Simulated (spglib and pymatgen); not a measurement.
# La₂Te₄O₁₁ in C2/c

```cif
data_La8O44Te16
_chemical_formula_sum 'La8 Te16 O44'
_space_group_name_H-M_alt 'C2/c'
_space_group_IT_number 15
_space_group_name_Hall '-C 2yc'
_cell_length_a 12.82134
_cell_length_b 5.30431
_cell_length_c 16.48552
_cell_angle_alpha 90.000
_cell_angle_beta 105.432
_cell_angle_gamma 90.000
loop_
_space_group_symop_operation_xyz
  'x, y, z'
  '-x, -y, -z'
  '-x, y, -z+1/2'
  'x, -y, z+1/2'
  'x+1/2, y+1/2, z'
  '-x+1/2, -y+1/2, -z'
  '-x+1/2, y+1/2, -z+1/2'
  'x+1/2, -y+1/2, z+1/2'
loop_
_atom_site_label
_atom_site_type_symbol
_atom_site_symmetry_multiplicity
_atom_site_Wyckoff_symbol
_atom_site_fract_x
_atom_site_fract_y
_atom_site_fract_z
_atom_site_occupancy
La1 La 8 f 0.11850 0.74530 0.03800 1
Te1 Te 8 f 0.11870 0.27190 0.20260 1
Te2 Te 8 f 0.36850 0.22010 0.12880 1
O1 O 4 e 0.00000 0.14790 0.25000 1
O2 O 8 f 0.14540 0.05010 0.67220 1
O3 O 8 f 0.02640 0.40270 0.10280 1
O4 O 8 f 0.42550 0.37620 0.04800 1
O5 O 8 f 0.24930 0.42880 0.12890 1
O6 O 8 f 0.29340 0.03730 0.55890 1
```

### Question
Decompose the zone-centre vibrations into irreducible representations and say which are IR or Raman active.

### Answer
Point group 2/m, 34 atoms in the primitive cell, 102 modes. Γ = 25Ag + 26Bg + 25Au + 26Bu. Acoustic: Au + 2Bu. IR active: 24Au + 24Bu. Raman active: 25Ag + 26Bg. Silent: none. (Labels as in phonopy's character tables, standard setting.)

The structure is the DFT-relaxed one (GGA, GGA+U or r2SCAN) of Materials Project entry mp-31249. (spglib and pymatgen; tolerance 0.01 Å.)
